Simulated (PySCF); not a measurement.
Gas-phase reaction: Ge2O2 + 3 Cl2 → 2 GeCl3 + 2 O

Method: PySCF energies plus ideal-gas RRHO corrections (1 bar). † marks an energy on the PBE0/def2-TZVP geometry and frequencies; other levels use their own. MP2 and CCSD(T) freeze the core. 6-31G* has spherical d functions here. Open shells (unrestricted): GeCl3 (multiplicity 2), O (multiplicity 3, electronic degeneracy 9); the rest are closed-shell singlets. Spin-orbit splitting is ignored; it lowers the true energy and changes the entropy of O. Ge: all electrons, no relativistic terms. Ge2O2, GeCl3: computed as isolated molecules; such fragments, hydroxides, amides, oligomers or adducts are transient or little studied in the gas. MP2 isn't extrapolated to the basis-set limit; its ΔH°(298 K) is 140.1 kJ in def2-SVP and 263.1 kJ in def2-TZVPP. CCSD(T) isn't extrapolated to the basis-set limit. The harmonic model lacks anharmonicity and excited electronic states, which grow with temperature; levels with a mode under 35 cm⁻¹ are left out.

ΔH° and ΔS° at 298 K: CCSD(T)/def2-SVP† 123 kJ, 30 J/K; HF/6-31G* -364 kJ, 27 J/K; MP2/def2-TZVPP† 263 kJ, 30 J/K; PBE/def2-SVP 279 kJ, 28 J/K; PBE0/def2-TZVP 221 kJ, 30 J/K.

**Question.** With the heat capacities included, give log10 K (1 bar) at 600, 1000, 1400, 1800, 2500 K from CCSD(T)/def2-SVP†, HF/6-31G*, MP2/def2-TZVPP†, PBE/def2-SVP, PBE0/def2-TZVP.

**Answer.** 
```
T (K)  CCSD(T)/def2-SVP†  HF/6-31G*  MP2/def2-TZVPP†  PBE/def2-SVP  PBE0/def2-TZVP
-----  -----------------  ---------  ---------------  ------------  --------------
600                 -8.9       33.4            -21.1         -22.6           -17.5
1000                -4.3       21.0            -11.6         -12.6            -9.4
1400                -2.2       15.8             -7.5          -8.2            -5.9
1800                -1.0       13.0             -5.1          -5.7            -3.9
2500                 0.2       10.3             -2.8          -3.2            -1.9
```
